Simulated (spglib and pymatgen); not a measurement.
```yaml
crystal:
  lattice:
    - [6.14051, 0.00000, 0.00000]
    - [-3.07026, 5.31784, 0.00000]
    - [0.00000, 0.00000, 2.92951]
  atoms:
    - { symbol: Ni, position: [0.76279, 0.76279, 0.00000] }
    - { symbol: Ni, position: [0.00000, 0.23721, 0.00000] }
    - { symbol: Ni, position: [0.23721, 0.00000, 0.00000] }
    - { symbol: Ni, position: [0.38153, 0.38153, 0.50000] }
    - { symbol: Ni, position: [0.00000, 0.61847, 0.50000] }
    - { symbol: Ni, position: [0.61847, 0.00000, 0.50000] }
    - { symbol: Ge, position: [0.66667, 0.33333, 0.00000] }
    - { symbol: Ge, position: [0.33333, 0.66667, 0.00000] }
    - { symbol: B, position: [0.00000, 0.00000, 0.50000] }
```

### Question
Give the reciprocal lattice vectors (with 2π) and the volume of the Brillouin zone.

### Answer
rows in 1/Å:
```
1.0232  0.5908  0.0000
0.0000  1.1815  0.0000
0.0000  0.0000  2.1448
```

Zone volume 2.593 Å⁻³.

### Question
How many irreducible k-points remain of a Γ-centred 4×4×8 mesh, with time reversal?

### Answer
20 of 128.

Structure: Materials Project mp-1078540, relaxed with DFT. By spglib and pymatgen, symprec 0.01 Å.
